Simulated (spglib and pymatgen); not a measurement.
Space group P2₁/c (No. 14); a = 7.0407 Å, b = 11.7472 Å, c = 10.3289 Å, α = γ = 90.00°, β = 129.55°

| atom | site | symmetry | x | y | z |
|---|---|---|---|---|---|
| La | 4e | 1 | 0.1140 | 0.1510 | 0.2167 |
| P | 4e | 1 | 0.7125 | 0.2197 | 0.2510 |
| P | 4e | 1 | 0.3154 | 0.4645 | 0.4096 |
| P | 4e | 1 | 0.3625 | 0.3868 | 0.2377 |
| P | 4e | 1 | 0.2961 | 0.6614 | 0.0493 |
| P | 4e | 1 | 0.2686 | 0.8996 | 0.1803 |
| P | 4e | 1 | 0.1631 | 0.4890 | 0.0094 |
| P | 4e | 1 | 0.3171 | 0.1886 | 0.0292 |

Question: Which lines does a powder of this crystal give with Cu Kα radiation (λ = 1.54184 Å)?

Answer: Simulated powder pattern, Cu Kα, λ = 1.54184 Å (kinematic, ideal powder, no thermal factors, no anomalous dispersion; the 30 strongest lines at most, above 1 %, up to 2θ = 90°):

```csv
2θ (°),d (Å),I/Imax (%),hkl
18.00,4.928,24,(110)
18.77,4.727,65,(021)
18.89,4.697,41,(-1 1 2)
19.70,4.507,29,(-1 2 1)
22.32,3.982,37,(002)
26.05,3.421,59,(-1 3 1)
26.47,3.367,81,(-2 1 2)
27.05,3.296,20,(022)
27.45,3.250,54,(-1 1 3)
28.19,3.165,40,(-2 1 1)
28.69,3.111,19,(-1 3 2)
29.37,3.041,100,(121)+(-2 1 3)
30.44,2.937,18,(040)
30.50,2.931,40,(-1 2 3)
32.49,2.755,61,(041)
33.00,2.715,20,(200)
33.89,2.645,21,(210)
34.64,2.590,21,(013)
35.02,2.562,17,(-2 0 4)
35.44,2.533,20,(102)
35.66,2.517,43,(-2 3 1)
36.62,2.454,45,(-2 3 3)
37.70,2.386,19,(-1 1 4)
38.07,2.364,34,(042)
38.33,2.348,20,(-2 2 4)
41.50,2.176,49,(-3 2 3)
42.32,2.136,37,(-1 5 2)
45.56,1.991,17,(004)
46.70,1.945,25,(-2 2 5)
47.40,1.918,19,(142)
```

Coordinates from mp-200 of the Materials Project (computed, not measured). (spglib and pymatgen; tolerance 0.01 Å.)
